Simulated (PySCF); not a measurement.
FSi, SMILES F[Si] (connectivity only; charge and spin as stated), neutral, multiplicity 2.

Geometry: PBE-D3(BJ)/def2-TZVPD.

Level of theory: PBE-D3(BJ)/def2-TZVPD in PySCF.

Frequencies are harmonic and unscaled.

| mode | ν (cm⁻¹) | IR (km/mol) | moving atoms (share of kinetic energy) |
|---|---|---|---|
| 1 | 800 | 122.4 | F 60 %, Si 40 % |
